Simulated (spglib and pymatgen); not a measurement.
```cif
data_Mg16Pt16Sm64
_chemical_formula_sum 'Sm64 Mg16 Pt16'
_space_group_name_H-M_alt 'F-43m'
_space_group_IT_number 216
_space_group_name_Hall 'F -4 2 3'
_cell_length_a 14.11454
_cell_length_b 14.11454
_cell_length_c 14.11454
_cell_angle_alpha 90.000
_cell_angle_beta 90.000
_cell_angle_gamma 90.000
loop_
_atom_site_label
_atom_site_type_symbol
_atom_site_symmetry_multiplicity
_atom_site_Wyckoff_symbol
_atom_site_fract_x
_atom_site_fract_y
_atom_site_fract_z
_atom_site_occupancy
Sm1 Sm 16 e 0.59789 0.59789 0.59789 1
Sm2 Sm 24 g 0.06074 0.25000 0.25000 1
Sm3 Sm 24 f 0.00000 0.00000 0.18429 1
Mg1 Mg 16 e 0.82995 0.82995 0.82995 1
Pt1 Pt 16 e 0.39221 0.39221 0.39221 1
```

Q: Decompose the zone-centre vibrations into irreducible representations and say which are IR or Raman active.

A: Point group -43m, 24 atoms in the primitive cell, 72 modes. Γ = 5A1 + 5E + 7T1 + 12T2. Acoustic: T2. IR active: 11T2. Raman active: 5A1 + 5E + 11T2. Silent: 7T1. (Labels as in phonopy's character tables, standard setting.)

The structure is the DFT-relaxed one (GGA, GGA+U or r2SCAN) of Materials Project entry mp-1208870. Worked out with spglib and pymatgen to 0.01 Å.
